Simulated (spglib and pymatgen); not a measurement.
Space group C2/m (No. 12); a = 12.946 Å, b = 3.447 Å, c = 6.065 Å, α = γ = 90.00°, β = 116.74°

```csv
atom,site,symmetry,x,y,z
Ti,4i,m,0.2570,0.0000,0.2866
V,2a,2/m,0.0000,0.0000,0.0000
S,4i,m,0.1169,0.0000,0.4481
S,4i,m,0.3661,0.0000,0.0238
```

Expand the sites to the full conventional cell.

14 atoms, in fractional coordinates:

```tsv
atom	x	y	z
Ti	0.2430	0.5000	0.7134
Ti	0.2570	0.0000	0.2866
Ti	0.7430	0.0000	0.7134
Ti	0.7570	0.5000	0.2866
V	0.0000	0.0000	0.0000
V	0.5000	0.5000	0.0000
S	0.1169	0.0000	0.4481
S	0.3831	0.5000	0.5519
S	0.6169	0.5000	0.4481
S	0.8831	0.0000	0.5519
S	0.1339	0.5000	0.9762
S	0.3661	0.0000	0.0238
S	0.6339	0.0000	0.9762
S	0.8661	0.5000	0.0238
```

Coordinates from mp-1025368 of the Materials Project (computed, not measured). Analysis: spglib and pymatgen, 0.01 Å.
